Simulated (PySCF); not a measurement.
Gas-phase reaction: 2 MoOF₄ + 4 ClO = 2 MoO₂Cl₂ + O₂ + 4 F₂

Computed with PySCF (xtb for GFN2) and rigid-rotor harmonic-oscillator thermochemistry at 1 bar. † marks an energy on the PBE0/def2-TZVP geometry and frequencies; other levels use their own. Open shells (unrestricted): ClO (multiplicity 2), O₂ (multiplicity 3); the rest are closed-shell singlets. GFN2 has no spin-polarisation term. Spin-orbit splitting is ignored; it lowers the true energy and changes the entropy of ClO. B3LYP is the form with VWN-RPA correlation. Mo: scalar-relativistic def2 core potential, no spin-orbit coupling.

| level | ΔH°(298 K), kJ |
|---|---|
| B3LYP/def2-TZVP† | 1038 |
| GFN2-xTB | … |
| M06-2X/def2-TZVP† | … |
| PBE/def2-SVP | 947 |
| LDA/def2-TZVP† | 1060 |
| ωB97M-V/def2-TZVP† | … |

**Question.** What belongs in the gaps?

**Answer.** 
- GFN2-xTB, ΔH°(298 K), kJ: 1174
- M06-2X/def2-TZVP†, ΔH°(298 K), kJ: 993
- ωB97M-V/def2-TZVP†, ΔH°(298 K), kJ: 1016
